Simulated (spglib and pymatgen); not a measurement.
Simulated powder pattern, Cu Kα, λ = 1.54184 Å (kinematic, ideal powder, no thermal factors, no anomalous dispersion; the 14 strongest lines at most, above 1 %, up to 2θ = 90°):

| 2θ (°) | I/Imax (%) |
|---|---|
| 15.68 | 100 |
| 16.48 | 25 |
| 18.74 | 15 |
| 19.06 | 9.3 |
| 20.79 | 9.2 |
| 25.06 | 27 |
| 25.30 | 20 |
| 26.85 | 28 |
| 31.05 | 25 |
| 31.45 | 19 |
| 31.49 | 19 |
| 33.32 | 13 |
| 44.26 | 12 |
| 46.21 | 11 |

Question: Which structure gives this pattern?
A. Li(TaS2)2, P-3m1 (No. 164), a = b = 3.3597 Å, c = 12.8935 Å, α = β = 90.00°, γ = 120.00°
B. TaMoS4, Pm (No. 6), a = 5.6830 Å, b = 3.2744 Å, c = 6.5698 Å, α = γ = 90.00°, β = 106.91°
C. K4Ta2S11, P-1 (No. 2), a = 7.4750 Å, b = 11.5474 Å, c = 11.7749 Å, α = 68.69°, β = 86.31°, γ = 85.16°
D. K3TaS4, Pnma (No. 62), a = 9.3128 Å, b = 10.7564 Å, c = 9.4702 Å, α = β = γ = 90.00°

Answer: D, K3TaS4, Pnma (No. 62), a = 9.3128 Å, b = 10.7564 Å, c = 9.4702 Å, α = β = γ = 90.00°

Other candidates: TaMoS4, DFT-relaxed, Materials Project mp-1217910; K4Ta2S11, DFT-relaxed, Materials Project mp-18664; Li(TaS2)2, DFT-relaxed, Materials Project mp-1222716.

Coordinates from mp-18148 of the Materials Project (computed, not measured). By spglib and pymatgen, symprec 0.01 Å.
